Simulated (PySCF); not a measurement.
Gas-phase reaction: 2 SiHCl2 + 2 SiH4 + SiCl = 5 SiH2Cl

Energies from PySCF, thermal terms from the rigid-rotor harmonic-oscillator model, ideal gas at 1 bar. † marks an energy on the PBE0/def2-TZVP geometry and frequencies. MP2 and CCSD(T) freeze the core. Open shells (unrestricted): SiHCl2 (multiplicity 2), SiCl (multiplicity 2, electronic degeneracy 4), SiH2Cl (multiplicity 2); the rest are closed-shell singlets. Spin-orbit splitting is ignored; it lowers the true energy and changes the entropy of SiCl. SiHCl2, SiH2Cl: computed as isolated molecules; such fragments, hydroxides, amides, oligomers or adducts are transient or little studied in the gas. MP2 isn't extrapolated to the basis-set limit; its ΔH°(298 K) is 210.6 kJ in def2-SVP and 213.0 kJ in def2-TZVPP. CCSD(T) isn't extrapolated to the basis-set limit; its ΔH°(298 K) is 224.5 kJ in def2-SVP and 223.9 kJ in def2-TZVPP. The harmonic model lacks anharmonicity and excited electronic states, which grow with temperature; levels with a mode under 35 cm⁻¹ are left out.

ΔH° and ΔS° at 298 K: BLYP/def2-TZVP† 219 kJ, 70 J/K; CCSD(T)/def2-SVP† 225 kJ, 70 J/K; M06-2X/def2-TZVP† 204 kJ, 70 J/K; MP2/def2-TZVPP† 213 kJ, 70 J/K; PBE0/def2-QZVP† 194 kJ, 70 J/K.

Task: With the heat capacities included, give log10 K (1 bar) at 600, 800, 1200, 1600, 2000 K from BLYP/def2-TZVP†, CCSD(T)/def2-SVP†, M06-2X/def2-TZVP†, MP2/def2-TZVPP†, PBE0/def2-QZVP†.

Result: 
```json
[
 {"T (K)": "600", "BLYP/def2-TZVP†": "-15.4", "CCSD(T)/def2-SVP†": "-15.9", "M06-2X/def2-TZVP†": "-14.1", "MP2/def2-TZVPP†": "-14.9", "PBE0/def2-QZVP†": "-13.2"},
 {"T (K)": "800", "BLYP/def2-TZVP†": "-10.7", "CCSD(T)/def2-SVP†": "-11.0", "M06-2X/def2-TZVP†": "-9.6", "MP2/def2-TZVPP†": "-10.2", "PBE0/def2-QZVP†": "-9.0"},
 {"T (K)": "1200", "BLYP/def2-TZVP†": "-5.9", "CCSD(T)/def2-SVP†": "-6.1", "M06-2X/def2-TZVP†": "-5.2", "MP2/def2-TZVPP†": "-5.6", "PBE0/def2-QZVP†": "-4.8"},
 {"T (K)": "1600", "BLYP/def2-TZVP†": "-3.5", "CCSD(T)/def2-SVP†": "-3.7", "M06-2X/def2-TZVP†": "-3.0", "MP2/def2-TZVPP†": "-3.3", "PBE0/def2-QZVP†": "-2.7"},
 {"T (K)": "2000", "BLYP/def2-TZVP†": "-2.1", "CCSD(T)/def2-SVP†": "-2.2", "M06-2X/def2-TZVP†": "-1.7", "MP2/def2-TZVPP†": "-1.9", "PBE0/def2-QZVP†": "-1.4"}
]
```
